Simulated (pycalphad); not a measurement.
All values are pycalphad results on the COST 507 light-alloy database (1999) (1 atm), not direct measurements. No gas phase is included, though pure Al would boil below 2777 °C. The database dates from 1999; later assessments differ in places, in temperatures and in the compounds included. Diffusion is slow at the low end, where real alloys seldom reach equilibrium.

Molar enthalpy of Al-76.68W (wt.%) in equilibrium (SER reference):

| T (°C) | H (kJ/mol) | phases |
|---|---|---|
| 2777 | 94.79 | LIQUID |
| 2627 | 89.55 | LIQUID |
| 2477 | 84.40 | LIQUID |
| 2402 | 81.86 | LIQUID |
| 2327 | 79.34 | LIQUID |
| 2177 | 73.95 | LIQUID + BCC_A2 |
| 2027 | 68.52 | LIQUID + BCC_A2 |
| 1877 | 63.28 | LIQUID + BCC_A2 |
| 1727 | 58.16 | LIQUID + BCC_A2 |
| 1577 | 50.75 | AL2W + LIQUID |
| 1427 | 45.52 | AL2W + AL7W3 |
| 1352 | 43.18 | AL2W + AL7W3 |
| 1277 | 27.12 | AL4W + BCC_A2 |
| 1127 | 22.43 | AL4W + BCC_A2 |
| 977 | 17.79 | AL4W + BCC_A2 |
| 827 | 13.16 | AL4W + BCC_A2 |
| 677 | 8.49 | AL4W + BCC_A2 |
| 527 | 3.87 | AL4W + BCC_A2 |
| 377 | -0.44 | AL4W + BCC_A2 |
| 227 | -4.53 | AL4W + BCC_A2 |

Cooling from 2327 °C to 1427 °C, across the freezing range, releases 33.8 kJ/mol, or 433 J/g. The slope is 34 J/(mol K) in the liquid and 31 J/(mol K) just below the solidus, where it includes any heat of precipitation. Liquidus 2268 °C, solidus 1434 °C. Changes were sought between steps of 75 K, so a narrower field can be missed.

Database names, with the compositions (at.%) that they take in these runs: AL2W: Al 67 W 33; AL7W3: Al 70 W 30; AL4W: Al 80 W 20. BCC_A2 is bcc.
